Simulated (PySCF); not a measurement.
Gas-phase reaction: 3 GeH₃ + N ⇌ 3 GeH₂ + NH₃

Energies from PySCF, thermal terms from the rigid-rotor harmonic-oscillator model, ideal gas at 1 bar. † marks an energy on the PBE0/def2-TZVP geometry and frequencies; other levels use their own. MP2 and CCSD(T) freeze the core. 6-31G* has spherical d functions here. Open shells (unrestricted): GeH₃ (multiplicity 2), N (multiplicity 4); the rest are closed-shell singlets. B3LYP is the form with VWN-RPA correlation. Ge: all electrons, no relativistic terms. GeH₃, GeH₂: computed as isolated molecules; such fragments, hydroxides, amides, oligomers or adducts are transient or little studied in the gas. MP2 isn't extrapolated to the basis-set limit; its ΔH°(298 K) is -306.6 kJ in def2-SVP and -363.5 kJ in def2-TZVPP. CCSD(T) isn't extrapolated to the basis-set limit; its ΔH°(298 K) is -326.5 kJ in def2-SVP and -368.1 kJ in def2-TZVPP. The harmonic model lacks anharmonicity and excited electronic states, which grow with temperature; levels with a mode under 35 cm⁻¹ are left out.

ΔH° and ΔS° at 298 K: B3LYP/6-31G* -421 kJ, 11 J/K; B3LYP/def2-TZVP† -443 kJ, 11 J/K; CCSD(T)/def2-TZVPP† -368 kJ, 11 J/K; MP2/def2-SVP† -307 kJ, 11 J/K.

Problem. With the heat capacities included, give log10 K (1 bar) at 500, 600, 800, 1000, 1800 K from B3LYP/6-31G*, B3LYP/def2-TZVP†, CCSD(T)/def2-TZVPP†, MP2/def2-SVP†.

Solution. 
| T (K) | B3LYP/6-31G* | B3LYP/def2-TZVP† | CCSD(T)/def2-TZVPP† | MP2/def2-SVP† |
|---|---|---|---|---|
| 500 | 44.5 | 46.8 | 39.0 | 32.5 |
| 600 | 37.1 | 39.0 | 32.5 | 27.2 |
| 800 | 27.8 | 29.3 | 24.4 | 20.4 |
| 1000 | 22.2 | 23.4 | 19.5 | 16.2 |
| 1800 | 12.0 | 12.7 | 10.5 | 8.7 |
